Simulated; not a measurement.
PBE against PBE0 for In(Me)3(NH3), multiplicity 1. Each level is taken at its own relaxed geometries (where no basis is named, def2-TZVP with def2 ECPs; DFT functionals carry a dispersion term only where D3 is named).

The structure compared is the lowest at PBE0 among those that both levels reach and that pass the checks made (modes over 15 cm⁻¹, clear bonding, no singlet with degenerate open orbitals and, where defined, T1 under 0.022 for singlets or 0.03 for open shells and <S²> within 0.1 of the pure value). Its geometry at PBE0:

```xyz
17

In    -0.2325     0.2609    -0.2774
C      1.4946     1.2067    -1.2128
H      2.1349     0.4708    -1.7060
H      2.0943     1.7553    -0.4820
H      1.1726     1.9218    -1.9740
C     -1.2434    -1.3585    -1.3298
H     -0.5290    -2.0184    -1.8285
H     -1.8539    -1.9577    -0.6493
H     -1.9090    -0.9572    -2.0982
C     -1.3152     1.3458     1.2727
H     -0.6319     1.8796     1.9380
H     -1.9323     0.6738     1.8745
H     -1.9812     2.0877     0.8251
N      1.0417    -1.1694     1.2435
H      0.7858    -0.9898     2.2074
H      0.8679    -2.1488     1.0500
H      2.0366    -1.0024     1.1468
```
Charge 0, spin multiplicity 1.

| quantity | PBE | PBE0 | PBE − PBE0 |
|---|---|---|---|
| mean C–H bond (Å) | 1.100 | 1.093 | +0.007 |
| mean C–In bond (Å) | 2.199 | 2.180 | +0.019 |
| mean N–H bond (Å) | 1.022 | 1.013 | +0.009 |
| mean N–In bond (Å) | 2.485 | 2.446 | +0.040 |
| highest mode (cm⁻¹) | 3510 | 3627 | -116 |
| harmonic zero-point energy (kcal/mol) | 87.09 | 89.73 | -2.64 |

The ab initio and DFT runs are restricted. Only some starts were tried; other isomers or loose complexes may lie lower. Modes are matched by rank, not by symmetry. 

PBE0 is itself an approximate functional, so these are differences between two approximations. Differences are taken before rounding.
Bonds are judged by distance (1.2 times the sum of covalent radii, 1.32 for bridging hydrogen, 1.5 where pieces are held stiffly; atoms across a flat four-ring of two O, N, S or halogen bridges, and doubly bridged s-block atoms, are not joined).
